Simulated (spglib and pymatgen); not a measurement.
Space group P-1 (No. 2); a = 6.706 Å, b = 6.713 Å, c = 6.811 Å, α = 91.98°, β = 94.46°, γ = 93.88°

```csv
atom,site,symmetry,x,y,z
Mo,2i,1,0.2363,0.5418,0.4090
Mo,2i,1,0.4157,0.2373,0.5524
Ru,2i,1,0.5504,0.4108,0.2375
Se,2i,1,0.2229,0.2138,0.2166
Se,2i,1,0.3772,0.7158,0.1170
Se,2i,1,0.1303,0.3732,0.7289
Se,2i,1,0.7310,0.1309,0.3814
```

Question: Which lines does a powder of this crystal give with Cu Kα radiation (λ = 1.54184 Å)?

Answer: Simulated powder pattern, Cu Kα, λ = 1.54184 Å (kinematic, ideal powder, no thermal factors, no anomalous dispersion; the 30 strongest lines at most, above 1 %, up to 2θ = 90°):

```
2θ (°)  d (Å)  I/Imax (%)                hkl
------  -----  ----------  -----------------
13.05   6.785          87              (001)
13.23   6.692         100              (010)
13.28   6.669          97              (100)
30.25   2.954          11              (021)
30.51   2.930          10              (102)
30.79   2.904          11              (210)
31.28   2.859          11           (-2 1 1)
31.53   2.837          11           (1 1 -2)
31.92   2.804          26  (-1 2 1)+(1 -2 1)
32.46   2.758          19           (2 1 -1)
32.54   2.751          21           (1 -1 2)
34.38   2.609          10              (121)
38.70   2.327          24           (-2 2 1)
39.03   2.308          23           (2 1 -2)
39.53   2.280          21           (1 -2 2)
42.31   2.136          19              (122)
42.72   2.117          11              (212)
42.83   2.112          16              (221)
43.57   2.077          42           (-1 1 3)
44.13   2.052         9.3           (-1 3 1)
44.62   2.031          14           (1 -1 3)
44.72   2.027          13           (3 1 -1)
44.94   2.017          66  (1 3 -1)+(3 -1 1)
47.41   1.918          10           (2 -3 0)
49.22   1.851          27           (-2 3 1)
49.62   1.837          26           (3 1 -2)
49.96   1.825          26              (222)
50.04   1.823          24           (1 -2 3)
56.91   1.618          12           (-1 1 4)
58.65   1.574          28  (1 4 -1)+(4 -1 1)
```

Coordinates from mp-1221499 of the Materials Project (computed, not measured). Worked out with spglib and pymatgen to 0.01 Å.
